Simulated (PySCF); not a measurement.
Gas-phase reaction: 3 H2SiNH + Si2H5 ⇌ 3 NH3 + 5 SiH

Computed with PySCF and rigid-rotor harmonic-oscillator thermochemistry at 1 bar. † marks an energy on the PBE0/def2-TZVP geometry and frequencies. MP2 freezes the core. Open shells (unrestricted): Si2H5 (multiplicity 2), SiH (multiplicity 2, electronic degeneracy 4); the rest are closed-shell singlets. Spin-orbit splitting is ignored; it lowers the true energy and changes the entropy of SiH. H2SiNH, Si2H5: computed as isolated molecules; such fragments, hydroxides, amides, oligomers or adducts are transient or little studied in the gas. MP2 isn't extrapolated to the basis-set limit; its ΔH°(298 K) is 979.8 kJ in def2-SVP and 1060.7 kJ in def2-TZVPP. The harmonic model lacks anharmonicity and excited electronic states, which grow with temperature; levels with a mode under 35 cm⁻¹ are left out. Internal rotation in Si2H5 is treated as a harmonic vibration of one conformer, which makes the entropy rough.

ΔH° and ΔS° at 298 K: BLYP/def2-TZVP† 957 kJ, 540 J/K; HF/def2-TZVP† 700 kJ, 540 J/K; MP2/def2-SVP† 980 kJ, 540 J/K.

**Question.** With the heat capacities included, give log10 K (1 bar) at 600, 1400, 1600, 1800, 2500 K from BLYP/def2-TZVP†, HF/def2-TZVP†, MP2/def2-SVP†.

**Answer.** 
```json
[
 {"T (K)": "600", "BLYP/def2-TZVP†": "-55.1", "HF/def2-TZVP†": "-32.8", "MP2/def2-SVP†": "-57.1"},
 {"T (K)": "1400", "BLYP/def2-TZVP†": "-8.5", "HF/def2-TZVP†": "1.1", "MP2/def2-SVP†": "-9.4"},
 {"T (K)": "1600", "BLYP/def2-TZVP†": "-4.3", "HF/def2-TZVP†": "4.1", "MP2/def2-SVP†": "-5.0"},
 {"T (K)": "1800", "BLYP/def2-TZVP†": "-1.1", "HF/def2-TZVP†": "6.4", "MP2/def2-SVP†": "-1.7"},
 {"T (K)": "2500", "BLYP/def2-TZVP†": "6.0", "HF/def2-TZVP†": "11.3", "MP2/def2-SVP†": "5.5"}
]
```
